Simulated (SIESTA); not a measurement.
SIESTA 5.4.2, DFT, PBE, numerical atomic orbitals DZP, PseudoDojo PBE standard norm-conserving (rewritten from UPF to PSML): RbHfCdF7, atoms displaced (from the phase in space group 63, mp-1209212) (F14Rb2Cd2Hf2), 20 atoms. Basis and mesh were picked for this test and aren't claimed converged.

* **cell**: 6.62, 6.62, 8.62 Å; 90, 90, 117.3°
* **distance to the nearest atom**: 1.91 to 3.00 Å
* **task**: scf
* **k mesh**: 4×4×2
* **PAO.BasisSize**: DZP
* **PAO.EnergyShift**: 0.01 Ry
* **MeshCutoff**: 300 Ry
* **ElectronicTemperature**: 300 K
* **MaxSCFIterations**: 200
* **SCF.DM.Tolerance**: 0.0001
* **Diag.ParallelOverK**: true
* **SolutionMethod**: diagon (default)
* **Diag.Algorithm**: Divide-and-Conquer (default)
* **SCF.H.Tolerance**: 0.001 eV (default)
* **k-points**: 23
* **basis orbitals**: 276
* **electrons**: 180
* **real-space mesh**: 64×64×90

Settings of this run: SCF.Mixer.Method = Pulay, SCF.Mixer.Weight = 0.01, SCF.Mixer.History = 6, SCF.Mix = Hamiltonian, SCF.Mix.First = true, SCF.Mixer.Variant = stable; 2 ranks.

```tsv
iteration	FreeEng (eV)	dDmax	dHmax (eV)
1	-23476.999549	1.725162	12.447634
2	-23477.653291	0.012083	12.173350
3	-23490.917784	0.462008	1.312181
4	-23490.905016	0.001435	1.331735
5	-23491.357415	0.089269	0.573565
6	-23491.358476	0.001865	0.524078
7	-23491.371985	0.020994	0.196592
8	-23491.371811	0.006494	0.131815
9	-23491.374088	0.006250	0.040548
10	-23491.374075	0.000758	0.033376
11	-23491.374251	0.001490	0.013452
12	-23491.374253	0.000514	0.004777
13	-23491.374253	0.000038	0.004188
14	-23491.374254	0.000081	0.004541
15	-23491.374255	0.000033	0.004403
16	-23491.374256	0.000092	0.004193
17	-23491.374256	0.000039	0.004161
18	-23491.374256	0.000012	0.003966
19	-23491.374257	0.000061	0.003502
20	-23491.374257	0.000110	0.004357
21	-23491.374257	0.000009	0.004425
22	-23491.374258	0.000097	0.004350
23	-23491.374258	0.000019	0.004312
24	-23491.374259	0.000064	0.002200
25	-23491.374259	0.000003	0.002053
26	-23491.374259	0.000056	0.001748
27	-23491.374259	0.000024	0.001540
28	-23491.374259	0.000011	0.001432
29	-23491.374259	0.000019	0.001436
30	-23491.374259	0.000020	0.001342
31	-23491.374259	0.000018	0.001085
32	-23491.374259	0.000007	0.001118
33	-23491.374259	0.000012	0.001230
34	-23491.374259	0.000064	0.001058
35	-23491.374259	0.000001	0.001046
36	-23491.374259	0.000025	0.000672
```

It converged after 36 SCF iterations.

Question: The cycle is slow. Which setting should be changed?

Answer: Several could match; the one computed here: SCF.Mixer.Weight = 0.8 (9 SCF iterations) or SCF.Mixer.Weight = 0.35 (9 SCF iterations) or SCF.Mixer.Weight = 0.5 (9 SCF iterations) or SCF.Mixer.Weight = 0.25 (10 SCF iterations), all else kept. The other changes of this size gave: SCF.Mixer.Weight = 0.02 (19). The first change moves the result by: energy equal as printed, forces (largest component) 0.068 meV/Å, pressure under 0.001 GPa. Counts are of single runs.
